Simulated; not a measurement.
Potential energy curve for CH5N, SMILES NC. The N2–H7 bond (N2 also carries C, H; H7 carries nothing else) is pulled apart rigidly from the PBE0/def2-TZVP optimised geometry.

Levels of theory: RKS-PBE = restricted PBE/cc-pVTZ run with an electronic-structure code; UKS-PBE = unrestricted PBE/cc-pVTZ run with an electronic-structure code; MRCISD+Q = FIC MRCISD+Q on CASSCF(2,2)/cc-pVTZ, frozen core.

Energies relative to the lowest point of each curve near equilibrium, in kJ/mol; the last columns give the difference from MRCISD+Q:

```csv
R / Å,RKS-PBE,UKS-PBE,MRCISD+Q,RKS-PBE − MRCISD+Q,UKS-PBE − MRCISD+Q
0.76,252.2,252.2,244.4,7.7,7.7
0.80,162.6,162.6,155.7,6.9,6.9
0.86,73.9,73.9,68.7,5.2,5.2
0.92,24.9,24.9,21.6,3.3,3.3
0.96,8.1,8.1,6.2,1.9,1.9
0.99,1.7,1.7,1.0,0.8,0.8
1.01,0.0,0.0,0.0,0.0,0.0
1.03,0.0,0.0,0.7,-0.7,-0.7
1.06,2.7,2.7,4.6,-1.9,-1.9
1.13,19.0,19.0,23.6,-4.5,-4.5
1.18,36.7,36.7,43.1,-6.4,-6.4
1.24,62.0,62.0,70.5,-8.5,-8.5
1.37,124.2,124.2,136.6,-12.4,-12.4
1.50,187.9,187.9,202.2,-14.4,-14.4
1.65,256.0,256.0,269.3,-13.3,-13.3
1.82,322.8,322.8,329.4,-6.7,-6.7
1.99,377.9,371.4,372.1,5.8,-0.7
2.23,438.3,406.3,407.9,30.3,-1.7
2.46,480.7,421.0,425.0,55.8,-3.9
2.71,514.3,428.2,433.7,80.6,-5.5
3.04,544.6,432.2,438.5,106.1,-6.4
3.52,570.6,434.3,440.9,129.8,-6.6
```

RKS-PBE is furthest from MRCISD+Q at 3.52 (129.8 kJ/mol, above); its mean absolute difference over the points is 22.9 kJ/mol.

UKS-PBE is furthest from MRCISD+Q at 1.50 (-14.4 kJ/mol, below); its mean absolute difference over the points is 5.4 kJ/mol.

The restricted form behind RKS-PBE keeps the bonding electrons paired and can't separate into open-shell fragments. The unrestricted determinant behind UKS-PBE is spin-contaminated at 1.99 to 3.52 Å (<S²> up to 1.0, against 0.00 for a pure singlet).
